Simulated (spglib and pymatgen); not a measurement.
**CaMgNi4 in F-43m**

Space group F-43m (No. 216); a = 6.9441 Å, b = 6.9441 Å, c = 6.9441 Å, α = 90.00°, β = 90.00°, γ = 90.00°

```csv
atom,site,symmetry,x,y,z
Ca,4b,-43m,0.5000,0.5000,0.5000
Mg,4d,-43m,0.7500,0.7500,0.7500
Ni,16e,.3m,0.1241,0.1241,0.1241
```

Question: List all atoms of the conventional cell.

Answer: 24 atoms, in fractional coordinates:

```tsv
atom	x	y	z
Ca	0.0000	0.0000	0.5000
Ca	0.0000	0.5000	0.0000
Ca	0.5000	0.0000	0.0000
Ca	0.5000	0.5000	0.5000
Mg	0.2500	0.2500	0.7500
Mg	0.2500	0.7500	0.2500
Mg	0.7500	0.2500	0.2500
Mg	0.7500	0.7500	0.7500
Ni	0.1241	0.1241	0.1241
Ni	0.1241	0.3759	0.3759
Ni	0.1241	0.6241	0.6241
Ni	0.1241	0.8759	0.8759
Ni	0.3759	0.1241	0.3759
Ni	0.3759	0.3759	0.1241
Ni	0.3759	0.6241	0.8759
Ni	0.3759	0.8759	0.6241
Ni	0.6241	0.1241	0.6241
Ni	0.6241	0.3759	0.8759
Ni	0.6241	0.6241	0.1241
Ni	0.6241	0.8759	0.3759
Ni	0.8759	0.1241	0.8759
Ni	0.8759	0.3759	0.6241
Ni	0.8759	0.6241	0.3759
Ni	0.8759	0.8759	0.1241
```

Structure: Materials Project mp-13434, relaxed with DFT. By spglib and pymatgen, symprec 0.01 Å.
